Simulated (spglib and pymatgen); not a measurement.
Consider the following.

```
CELL_PARAMETERS angstrom
      6.14945     0.00000     0.00000
      0.00000     6.14945     0.00000
      0.00000     0.00000     4.41368
ATOMIC_POSITIONS crystal
  H  0.36244 0.50000 0.13469
  H  0.00000 0.86244 0.13469
  H  0.63756 0.50000 0.13469
  H  0.00000 0.13756 0.13469
  H  0.86244 0.00000 0.86531
  H  0.50000 0.63756 0.86531
  H  0.13756 0.00000 0.86531
  H  0.50000 0.36244 0.86531
  I  0.00000 0.50000 0.45147
  I  0.50000 0.00000 0.54853
  N  0.50000 0.50000 0.00000
  N  0.00000 0.00000 0.00000
```

Question: Determine the space group and list the independent atoms.

Answer: Tetragonal, point group 4/mmm, Pearson symbol tP12; the primitive cell holds 12 atoms. Sites, in one of the equivalent choices of origin:

Space group P4/nmm, origin choice 1 (No. 129); a = b = 6.1494 Å, c = 4.4137 Å, α = β = γ = 90.00°

```json
[
 {"atom": "H", "site": "8i", "symmetry": ".m.", "x": "0.0000", "y": "0.1376", "z": "0.1347"},
 {"atom": "I", "site": "2c", "symmetry": "4mm", "x": "0.0000", "y": "0.5000", "z": "0.4515"},
 {"atom": "N", "site": "2a", "symmetry": "-4m2", "x": "0.0000", "y": "0.0000", "z": "0.0000"}
]
```

Coordinates from mp-643062 of the Materials Project (computed, not measured). Analysis: spglib and pymatgen, 0.01 Å.
